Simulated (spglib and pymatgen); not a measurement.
Space group P6₃/mmc (No. 194); a = b = 8.7536 Å, c = 9.4819 Å, α = β = 90.00°, γ = 120.00°

```json
[
 {"atom": "Er", "site": "6h", "symmetry": "mm2", "x": "0.1937", "y": "0.3873", "z": "0.2500"},
 {"atom": "Al", "site": "4f", "symmetry": "3m.", "x": "0.3333", "y": "0.6667", "z": "0.0128"},
 {"atom": "Al", "site": "12k", "symmetry": ".m.", "x": "0.3262", "y": "0.1631", "z": "0.0755"},
 {"atom": "Al", "site": "6h", "symmetry": "mm2", "x": "0.5610", "y": "0.1220", "z": "0.2500"},
 {"atom": "Al", "site": "2b", "symmetry": "-6m2", "x": "0.0000", "y": "0.0000", "z": "0.2500"},
 {"atom": "Os", "site": "6g", "symmetry": ".2/m.", "x": "0.5000", "y": "0.5000", "z": "0.5000"},
 {"atom": "Os", "site": "2a", "symmetry": "-3m.", "x": "0.0000", "y": "0.0000", "z": "0.0000"}
]
```

Question: Do the factor-group analysis of the Γ-point phonons.

Answer: Point group 6/mmm, 38 atoms in the primitive cell, 114 modes. Γ = 5A1g + 3A2g + 6B1g + B2g + 6E1g + 9E2g + 2A1u + 9A2u + 4B1u + 8B2u + 13E1u + 10E2u. Acoustic: A2u + E1u. IR active: 8A2u + 12E1u. Raman active: 5A1g + 6E1g + 9E2g. Silent: 3A2g + 6B1g + B2g + 2A1u + 4B1u + 8B2u + 10E2u. (Labels as in phonopy's character tables, standard setting.)

Coordinates from mp-1212920 of the Materials Project (computed, not measured). By spglib and pymatgen, symprec 0.01 Å.
